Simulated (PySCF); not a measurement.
Ligand exchange on a metal centre used in film growth or etching (Sc N(CH3)2-Br). All species are isolated molecules in the gas phase. One relaxed conformer stands for each flexible species; it need not be the lowest.

The numbers are results of B3LYP-D3(BJ)/def2-TZVP // PBE-D3(BJ)/def2-SVP in PySCF, not measurements. B3LYP has the VWN-RPA correlation part, as in Gaussian. 

```json
[
 {"species": "0 of 3 N(CH3)2 replaced by Br ([Sc(N(CH3)2)3])", "mean distance from the central atom to its bonded neighbours (Å)": "2.712", "charge on the central atom (Mulliken) (e)": "1.10", "LUMO (eV)": "-1.45", "charge on the central atom (meta-Löwdin) (e)": "1.14", "HOMO (eV)": "-5.45"},
 {"species": "1 of 3 N(CH3)2 replaced by Br", "mean distance from the central atom to its bonded neighbours (Å)": "2.465", "charge on the central atom (Mulliken) (e)": "1.06", "LUMO (eV)": "-1.98", "charge on the central atom (meta-Löwdin) (e)": "1.16", "HOMO (eV)": "-6.12"},
 {"species": "2 of 3 N(CH3)2 replaced by Br", "mean distance from the central atom to its bonded neighbours (Å)": "2.575", "charge on the central atom (Mulliken) (e)": "1.05", "LUMO (eV)": "-2.74", "charge on the central atom (meta-Löwdin) (e)": "1.20", "HOMO (eV)": "-6.88"},
 {"species": "3 of 3 N(CH3)2 replaced by Br ([Sc(Br)3])", "mean distance from the central atom to its bonded neighbours (Å)": "2.425", "charge on the central atom (Mulliken) (e)": "1.06", "LUMO (eV)": "-3.68", "charge on the central atom (meta-Löwdin) (e)": "1.23", "HOMO (eV)": "-8.30"}
]
```
